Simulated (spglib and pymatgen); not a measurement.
This cell was written in a non-standard basis with a shifted origin.

```yaml
crystal:
  lattice:
    - [0.00000, 3.75142, 7.62525]
    - [6.58595, 0.00000, 7.62525]
    - [6.58595, 3.75142, 7.62525]
  atoms:
    - { symbol: Hf, position: [0.00525, 0.86391, 0.93679] }
    - { symbol: Hf, position: [0.65437, 0.01303, 0.28767] }
    - { symbol: Hf, position: [0.93999, 0.86391, 0.50205] }
    - { symbol: Hf, position: [0.58911, 0.01303, 0.85293] }
    - { symbol: Mn, position: [0.49042, 0.24735, 0.45162] }
    - { symbol: Mn, position: [0.22170, 0.24735, 0.22034] }
    - { symbol: Mn, position: [0.37266, 0.62959, 0.56938] }
    - { symbol: Mn, position: [0.10394, 0.62959, 0.33810] }
    - { symbol: Si, position: [0.18571, 0.31612, 0.75633] }
    - { symbol: Si, position: [0.93041, 0.56082, 0.01163] }
    - { symbol: Si, position: [0.40865, 0.56082, 0.03339] }
    - { symbol: Si, position: [0.66395, 0.31612, 0.77809] }
```

Q: Reduce this cell to its standard setting and name the space group.

A: Orthorhombic, point group mmm, Pearson symbol oP12; the primitive cell holds 12 atoms. Sites, in one of the equivalent choices of origin:

Space group Pnma (No. 62); a = 6.586 Å, b = 3.751 Å, c = 7.625 Å, α = β = γ = 90.00°

```
atom  site  symmetry       x       y       z
----  ----  --------  ------  ------  ------
Hf      4c       .m.  0.4674  0.2500  0.3246
Mn      4c       .m.  0.1344  0.7500  0.4411
Si      4c       .m.  0.2391  0.2500  0.6276
```

Coordinates from mp-20192 of the Materials Project (computed, not measured). Worked out with spglib and pymatgen to 0.01 Å.
